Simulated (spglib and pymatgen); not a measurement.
GdP: a form to analyse

GdP: cubic, a = 5.7399 Å, b = 5.7399 Å, c = 5.7399 Å, α = 90.00°, β = 90.00°, γ = 90.00°.

Task: Compute d for (233) and (1 -1 3) and their interplanar angle.

Result: d(233) = 1.224 Å, d(1 -1 3) = 1.731 Å, angle between normals 59.1°; both lie in the zone [12 -3 -5].

Task: Give the spacings of the planes (233) and (3 2 -1) and the angle between them.

Result: d(233) = 1.224 Å, d(3 2 -1) = 1.534 Å, angle between normals 59.1°; both lie in the zone [-9 11 -5].

Task: Give the spacings of the planes (-2 0 3) and (221) and the angle between them.

Result: d(-2 0 3) = 1.592 Å, d(221) = 1.913 Å, angle between normals 95.3°; both lie in the zone [-3 4 -2].

Structure: Materials Project mp-510401, relaxed with DFT. Worked out with spglib and pymatgen to 0.01 Å.
